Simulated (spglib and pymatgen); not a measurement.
```cif
data_Ho64In16Rh16
_chemical_formula_sum 'Ho64 In16 Rh16'
_space_group_name_H-M_alt 'F-43m'
_space_group_IT_number 216
_space_group_name_Hall 'F -4 2 3'
_cell_length_a 13.60253
_cell_length_b 13.60253
_cell_length_c 13.60253
_cell_angle_alpha 90.000
_cell_angle_beta 90.000
_cell_angle_gamma 90.000
loop_
_atom_site_label
_atom_site_type_symbol
_atom_site_symmetry_multiplicity
_atom_site_Wyckoff_symbol
_atom_site_fract_x
_atom_site_fract_y
_atom_site_fract_z
_atom_site_occupancy
Ho1 Ho 24 f 0.00000 0.00000 0.18790 1
Ho2 Ho 16 e 0.40044 0.40044 0.40044 1
Ho3 Ho 24 g 0.25000 0.25000 0.56057 1
In1 In 16 e 0.16725 0.16725 0.16725 1
Rh1 Rh 16 e 0.60772 0.60772 0.60772 1
```

Problem. Do the factor-group analysis of the Γ-point phonons.

Solution. Point group -43m, 24 atoms in the primitive cell, 72 modes. Γ = 5A1 + 5E + 7T1 + 12T2. Acoustic: T2. IR active: 11T2. Raman active: 5A1 + 5E + 11T2. Silent: 7T1. (Labels as in phonopy's character tables, standard setting.)

Coordinates from mp-570015 of the Materials Project (computed, not measured). (spglib and pymatgen; tolerance 0.01 Å.)
